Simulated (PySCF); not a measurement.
Gas-phase reaction: 2 BrCl → Br2 + 2 Cl

Computed with PySCF and rigid-rotor harmonic-oscillator thermochemistry at 1 bar. † marks an energy on the PBE0/def2-TZVP geometry and frequencies; other levels use their own. MP2 and CCSD(T) freeze the core. Open shells (unrestricted): Cl (multiplicity 2); the rest are closed-shell singlets. Spin-orbit splitting is ignored; it lowers the true energy and changes the entropy of Cl. Br: all electrons, no relativistic terms. MP2 isn't extrapolated to the basis-set limit. CCSD(T) isn't extrapolated to the basis-set limit.

| level | ΔH°(298 K), kJ |
|---|---|
| BLYP/def2-TZVP† | [?] |
| CCSD(T)/def2-SVP† | 175 |
| MP2/def2-TZVPP† | 243 |
| PBE/def2-TZVP† | [?] |
| PBE0/def2-QZVP† | [?] |
| PBE0/def2-TZVP | [?] |
| r2SCAN/def2-TZVP† | 248 |
| ωB97M-V/def2-TZVP† | 254 |
| ωB97X-V/def2-TZVP† | 246 |

### Question
What belongs in the gaps?

### Answer

- BLYP/def2-TZVP†, ΔH°(298 K), kJ: 243
- PBE/def2-TZVP†, ΔH°(298 K), kJ: 275
- PBE0/def2-QZVP†, ΔH°(298 K), kJ: 251
- PBE0/def2-TZVP, ΔH°(298 K), kJ: 249
